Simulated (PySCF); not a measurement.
Cl2H2NTi, neutral, multiplicity 2. Atoms are numbered in the order given.

```xyz
6

Ti     0.0000     0.0000     0.2404
Cl     0.0000     1.9807    -0.7452
Cl     0.0000    -1.9807    -0.7452
N      0.0000     0.0000     2.0967
H      0.0000    -0.8337     2.6860
H      0.0000     0.8337     2.6860
```
Charge 0, spin multiplicity 2.

Geometry: r2SCAN-D4/def2-SVP. The multiplicity is an assumed one; no other spin state was optimised. The isomer is the one that the SMILES or the coordinates give; other isomers of the formula were not compared. Other conformers were not sampled.

The numbers are results of PBE/def2-TZVPD (PySCF), not measurements.

The molecule is in vacuum.

Estimate the frontier levels, dipole moment and polarisability. (Estimate from the structure and the level; the computed values follow.)


The α spin, highest occupied and lowest empty level comes out as -4.69 and -3.62 eV. The β spin, highest occupied and lowest empty level is -7.26 and -3.26 eV and the dipole moment comes out as 2.89 D. The quadrupole, principal values (traceless, Buckingham form, about the centre of nuclear charge) is -6.86, -1.42, 8.27 D·Å and the mean static polarisability is 80.8 bohr³ (11.98 Å³). The polarisability, principal values is 64.2, 84.3, 94.0 bohr³. The ⟨S²⟩ is 0.756 (pure state 0.75).
